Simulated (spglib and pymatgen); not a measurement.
LuGaNi: orthorhombic, a = 6.6412 Å, b = 4.2009 Å, c = 7.1818 Å, α = 90.00°, β = 90.00°, γ = 90.00°.

Compute d for (012) and (103) and their interplanar angle.

d(012) = 2.730 Å, d(103) = 2.252 Å, angle between normals 44.3°; both lie in the zone [3 2 -1].

Give the spacings of the planes (-2 1 2) and (2 -1 -1) and the angle between them.

d(-2 1 2) = 2.109 Å, d(2 -1 -1) = 2.449 Å, angle between normals 164.0°; both lie in the zone [120].

Compute d for (2 -1 3) and (1 1 -1) and their interplanar angle.

d(2 -1 3) = 1.763 Å, d(1 1 -1) = 3.183 Å, angle between normals 112.9°; both lie in the zone [-2 5 3].

The structure is the DFT-relaxed one (GGA, GGA+U or r2SCAN) of Materials Project entry mp-1102758. By spglib and pymatgen, symprec 0.01 Å.
